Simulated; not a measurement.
Species: C₂H₂ (charge 0, singlet). SMILES: [C][CH2]
Coordinates optimised at B3LYP-D3(BJ)/def2-TZVP:
```xyz
4

C      0.0080     0.0026    -0.4744
C     -0.0137    -0.0045     0.8162
H      0.9085     0.2952    -1.0090
H     -0.8741    -0.2838    -1.0421
```
Charge 0, spin multiplicity 1.

Atomisation energy built up term by term with the program (kcal/mol; UHF references for open shells; valence terms freeze the core; atomic spin-orbit terms are left out). CBS marks a two-point X^-3 extrapolation of the correlation energy; Hartree-Fock from the larger set.

The Hartree-Fock reference is unstable (checked in the largest basis), which strains HF and MP2. 

```
term                                            basis  kcal/mol
-----------------------  ----------------------------  --------
Hartree-Fock                              aug-cc-pVQZ    258.87
CCSD correlation         CBS(aug-cc-pVTZ,aug-cc-pVQZ)     92.25
(T)                      CBS(aug-cc-pVTZ,aug-cc-pVQZ)      6.95
CCSDT - CCSD(T)                               cc-pVDZ      0.19
(Q)                                           cc-pVDZ      0.37
core correlation                            cc-pwCVTZ      1.72
scalar relativity (X2C)    cc-pVTZ-DK against cc-pVTZ     -0.20
sum: De                                                   360.2
```

(T) makes 1.9 % of the CCSD(T) atomisation energy; under 5 % is typical of single-reference molecules.
